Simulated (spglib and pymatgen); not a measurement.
Space group Pnma (No. 62); a = 6.277 Å, b = 3.694 Å, c = 7.146 Å, α = 90.00°, β = 90.00°, γ = 90.00°

| atom | site | symmetry | x | y | z |
|---|---|---|---|---|---|
| Ta | 4c | .m. | 0.0202 | 0.2500 | 0.6687 |
| Co | 4c | .m. | 0.1474 | 0.2500 | 0.0677 |
| As | 4c | .m. | 0.2812 | 0.2500 | 0.3780 |

Problem. Which reflections appear in the electron diffraction pattern down [211]?

Solution. one of each Friedel pair, out to 0.97 1/Å (kinematic intensities, thin crystal, no double diffraction; above 0.5 % of the strongest):

```tsv
hkl	g (1/Å)	d (Å)	I (%)
0 1 -1	0.305	3.282	22
1 0 -2	0.322	3.105	10
1 -1 -1	0.344	2.908	3.7
1 1 -3	0.524	1.907	68
2 -1 -3	0.592	1.688	34
0 2 -2	0.609	1.641	3.6
2 0 -4	0.644	1.553	1.0
2 -2 -2	0.688	1.454	41
1 2 -4	0.795	1.258	4.8
2 1 -5	0.815	1.227	77
2 -3 -1	0.884	1.132	100
3 -1 -5	0.890	1.124	26
3 -2 -4	0.914	1.094	0.9
0 3 -3	0.914	1.094	50
3 0 -6	0.966	1.035	5.3
```

Coordinates from mp-1208576 of the Materials Project (computed, not measured). Worked out with spglib and pymatgen to 0.01 Å.
